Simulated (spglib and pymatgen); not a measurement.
## YMg4Cu in Cmmm

Space group Cmmm (No. 65); a = 13.2435 Å, b = 19.9397 Å, c = 4.0465 Å, α = β = γ = 90.00°

| atom | site | symmetry | x | y | z |
|---|---|---|---|---|---|
| Y | 4g | 2mm | 0.3014 | 0.0000 | 0.0000 |
| Y | 4i | m2m | 0.0000 | 0.3673 | 0.0000 |
| Mg | 4i | m2m | 0.0000 | 0.1647 | 0.0000 |
| Mg | 8p | ..m | 0.2451 | 0.1681 | 0.0000 |
| Mg | 8q | ..m | 0.1305 | 0.0803 | 0.5000 |
| Mg | 8q | ..m | 0.1200 | 0.2551 | 0.5000 |
| Mg | 2a | mmm | 0.0000 | 0.0000 | 0.0000 |
| Mg | 2c | mmm | 0.0000 | 0.5000 | 0.5000 |
| Cu | 8q | ..m | 0.3407 | 0.1054 | 0.5000 |

Task: Decompose the zone-centre vibrations into irreducible representations and say which are IR or Raman active.

Result: Point group mmm, 24 atoms in the primitive cell, 72 modes. Γ = 11Ag + 11B1g + 5B2g + 6B3g + 4Au + 9B1u + 13B2u + 13B3u. Acoustic: B1u + B2u + B3u. IR active: 8B1u + 12B2u + 12B3u. Raman active: 11Ag + 11B1g + 5B2g + 6B3g. Silent: 4Au. (Labels as in phonopy's character tables, standard setting.)

Structure: Materials Project mp-570765, relaxed with DFT. Analysis: spglib and pymatgen, 0.01 Å.
